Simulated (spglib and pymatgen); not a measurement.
```
CELL_PARAMETERS angstrom
      0.00000     3.58658     3.58658
      3.58658     0.00000     3.58658
      3.58658     3.58658     0.00000
ATOMIC_POSITIONS crystal
  Y  0.00000 0.00000 0.00000
  Y  0.25000 0.25000 0.25000
  Co 0.62500 0.62500 0.12500
  Co 0.62500 0.12500 0.62500
  Co 0.62500 0.62500 0.62500
  Co 0.12500 0.62500 0.62500
```

Problem. Give the reciprocal lattice vectors (with 2π) and the volume of the Brillouin zone.

Solution. rows in 1/Å:
```
-0.8759   0.8759   0.8759
 0.8759  -0.8759   0.8759
 0.8759   0.8759  -0.8759
```

Zone volume 2.688 Å⁻³.

Problem. Reduce the Γ-centred 12×12×12 Monkhorst–Pack mesh by symmetry and time reversal: how many points are left?

Solution. 72 of 1728.

Problem. Give a standard band path and its points in this reciprocal basis.

Solution. This is not unique; one that fits is the path of Hinuma et al. (seekpath, lattice type cF2): Γ–X, X–U, K–Γ, Γ–L, L–W, W–X.

| point | k1 | k2 | k3 |
|---|---|---|---|
| Γ | 0.0000 | 0.0000 | 0.0000 |
| X | 0.5000 | 0.0000 | 0.5000 |
| U | 0.6250 | 0.2500 | 0.6250 |
| K | 0.3750 | 0.3750 | 0.7500 |
| L | 0.5000 | 0.5000 | 0.5000 |
| W | 0.5000 | 0.2500 | 0.7500 |

Coordinates from mp-1294 of the Materials Project (computed, not measured). Worked out with spglib and pymatgen to 0.01 Å.
